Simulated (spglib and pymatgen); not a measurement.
Space group P6₃/mcm (No. 193); a = b = 8.4643 Å, c = 6.3824 Å, α = β = 90.00°, γ = 120.00°

| atom | site | symmetry | x | y | z |
|---|---|---|---|---|---|
| Dy | 4d | 3.2 | 0.3333 | 0.6667 | 0.0000 |
| Dy | 6g | m2m | 0.2240 | 0.2240 | 0.2500 |
| Si | 6g | m2m | 0.5928 | 0.5928 | 0.2500 |
| C | 2b | -3.m | 0.0000 | 0.0000 | 0.0000 |

Q: What layers does a cut along (001) meet, and what is the surface unit cell?

A: Surface mesh 8.464 Å × 8.464 Å, angle 120.0°, area 62.05 Å². The stacking repeats (up to a lateral shift) every 6.382 Å. Layers (atoms within 0.1 Å grouped), per mesh:

| layer | height (Å) | atoms | gap to next (Å) |
|---|---|---|---|
| 1 | 0.00 | Dy3 Si3 | 1.60 |
| 2 | 1.60 | C Dy2 | 1.60 |
| 3 | 3.19 | Dy3 Si3 | 1.60 |
| 4 | 4.79 | C Dy2 | 1.60 |

Coordinates from mp-1105665 of the Materials Project (computed, not measured). By spglib and pymatgen, symprec 0.01 Å.
